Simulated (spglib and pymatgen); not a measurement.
```
CELL_PARAMETERS angstrom
      0.00000     5.21315     5.21315
      5.21315     0.00000     5.21315
      5.21315     5.21315     0.00000
ATOMIC_POSITIONS crystal
  K  0.25000 0.25000 0.25000
  K  0.75000 0.75000 0.75000
  Tc 0.00000 0.00000 0.00000
  Br 0.75849 0.24151 0.24151
  Br 0.24151 0.75849 0.75849
  Br 0.24151 0.75849 0.24151
  Br 0.75849 0.24151 0.75849
  Br 0.24151 0.24151 0.75849
  Br 0.75849 0.75849 0.24151
```

Task: Give the reciprocal lattice vectors (with 2π) and the volume of the Brillouin zone.

Result: rows in 1/Å:
```
-0.6026   0.6026   0.6026
 0.6026  -0.6026   0.6026
 0.6026   0.6026  -0.6026
```

Zone volume 0.8754 Å⁻³.

Task: How many irreducible k-points remain of a Γ-centred 7×7×7 mesh, with time reversal?

Result: 20 of 343.

Task: Which high-symmetry points and path would a band plot use?

Result: Several could match; the one computed here: the path of Hinuma et al. (seekpath, lattice type cF2): Γ–X, X–U, K–Γ, Γ–L, L–W, W–X.

| point | k1 | k2 | k3 |
|---|---|---|---|
| Γ | 0.0000 | 0.0000 | 0.0000 |
| X | 0.5000 | 0.0000 | 0.5000 |
| U | 0.6250 | 0.2500 | 0.6250 |
| K | 0.3750 | 0.3750 | 0.7500 |
| L | 0.5000 | 0.5000 | 0.5000 |
| W | 0.5000 | 0.2500 | 0.7500 |

Structure: Materials Project mp-1206472, relaxed with DFT. Worked out with spglib and pymatgen to 0.01 Å.
